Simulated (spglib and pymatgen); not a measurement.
## HoAu2 in I4/mmm

```cif
data_Au4Ho2
_chemical_formula_sum 'Ho2 Au4'
_space_group_name_H-M_alt 'I4/mmm'
_space_group_IT_number 139
_space_group_name_Hall '-I 4 2'
_cell_length_a 3.70346
_cell_length_b 3.70346
_cell_length_c 8.97045
_cell_angle_alpha 90.000
_cell_angle_beta 90.000
_cell_angle_gamma 90.000
loop_
_atom_site_label
_atom_site_type_symbol
_atom_site_symmetry_multiplicity
_atom_site_Wyckoff_symbol
_atom_site_fract_x
_atom_site_fract_y
_atom_site_fract_z
_atom_site_occupancy
Ho1 Ho 2 a 0.00000 0.00000 0.00000 1
Au1 Au 4 e 0.00000 0.00000 0.33541 1
```

What layers does a cut along (101) meet, and what is the surface unit cell?

Surface mesh 3.703 Å × 5.194 Å, angle 110.9°, area 17.97 Å². The stacking repeats (up to a lateral shift) every 3.423 Å. Layers (atoms within 0.1 Å grouped), per mesh:

| layer | height (Å) | atoms | gap to next (Å) |
|---|---|---|---|
| 1 | 0.00 | Au | 1.13 |
| 2 | 1.13 | Au | 1.15 |
| 3 | 2.28 | Ho | 1.15 |

Structure: Materials Project mp-990, relaxed with DFT. Analysis: spglib and pymatgen, 0.01 Å.
